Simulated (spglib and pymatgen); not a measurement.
Simulated powder pattern, Fe Kα, λ = 1.93735 Å (kinematic, ideal powder, no thermal factors, no anomalous dispersion; the 14 strongest lines at most, above 1 %, up to 2θ = 90°):

```
2θ (°)  I/Imax (%)
------  ----------
37.63           20
42.33           15
44.23          100
47.40           15
57.35           17
57.66           17
59.00          9.7
65.44          8.1
70.65          6.5
70.92          6.4
72.51          7.3
77.78          7.3
85.74           11
87.14          7.0
```

### Question
To which candidate does the pattern belong?
A) CeSiRh2, Cmcm (No. 63), a = 4.0174 Å, b = 18.0205 Å, c = 4.0373 Å, α = β = γ = 90.00°
B) Ca(SiRh)2, I4/mmm (No. 139), a = b = 4.0816 Å, c = 9.9891 Å, α = β = γ = 90.00°
C) CeSi2Rh3, Imma (No. 74), a = 7.1246 Å, b = 9.7340 Å, c = 5.6030 Å, α = β = γ = 90.00°
D) TbSi3Rh, I4mm (No. 107), a = b = 4.1586 Å, c = 9.7558 Å, α = β = γ = 90.00°

### Answer
A, CeSiRh2, Cmcm (No. 63), a = 4.0174 Å, b = 18.0205 Å, c = 4.0373 Å, α = β = γ = 90.00°

Other candidates: Ca(SiRh)2, DFT-relaxed, Materials Project mp-1069956; TbSi3Rh, DFT-relaxed, Materials Project mp-1068827; CeSi2Rh3, DFT-relaxed, Materials Project mp-1213768.

Coordinates from mp-31078 of the Materials Project (computed, not measured). Analysis: spglib and pymatgen, 0.01 Å.
